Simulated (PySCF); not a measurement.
Gas-phase reaction: trisilylamine + 3 H₃SiNH₂ = 2 SiH₂(NH₂)₂ + 2 Si₂H₆

Energies from PySCF, thermal terms from the rigid-rotor harmonic-oscillator model, ideal gas at 1 bar. † marks an energy on the PBE0/def2-TZVP geometry and frequencies; other levels use their own. 6-31G* has spherical d functions here. All species are closed-shell singlets. B3LYP is the form with VWN-RPA correlation. No R ln 2 is added for the mirror-image form of SiH₂(NH₂)₂. H₃SiNH₂, SiH₂(NH₂)₂: computed as isolated molecules; such fragments, hydroxides, amides, oligomers or adducts are transient or little studied in the gas. The harmonic model lacks anharmonicity and excited electronic states, which grow with temperature; levels with a mode under 35 cm⁻¹ are left out. Internal rotation in trisilylamine, H₃SiNH₂, SiH₂(NH₂)₂, Si₂H₆ is treated as a harmonic vibration of one conformer, which makes the entropy rough.

ΔH° and ΔS° at 298 K: B3LYP/6-31G* 49 kJ, -33 J/K; B3LYP/def2-TZVP† 61 kJ, -32 J/K; BLYP/def2-TZVP† 51 kJ, -32 J/K; HF/def2-TZVP† 100 kJ, -32 J/K.

Q: With the heat capacities included, give log10 K (1 bar) at 500, 800, 1600, 1800, 2500 K from B3LYP/6-31G*, B3LYP/def2-TZVP†, BLYP/def2-TZVP†, HF/def2-TZVP†.

A: 
| T (K) | B3LYP/6-31G* | B3LYP/def2-TZVP† | BLYP/def2-TZVP† | HF/def2-TZVP† |
|---|---|---|---|---|
| 500 | -6.8 | -8.0 | -6.9 | -12.0 |
| 800 | -4.7 | -5.4 | -4.8 | -7.9 |
| 1600 | -3.0 | -3.3 | -3.0 | -4.6 |
| 1800 | -2.8 | -3.1 | -2.8 | -4.2 |
| 2500 | -2.4 | -2.6 | -2.4 | -3.4 |
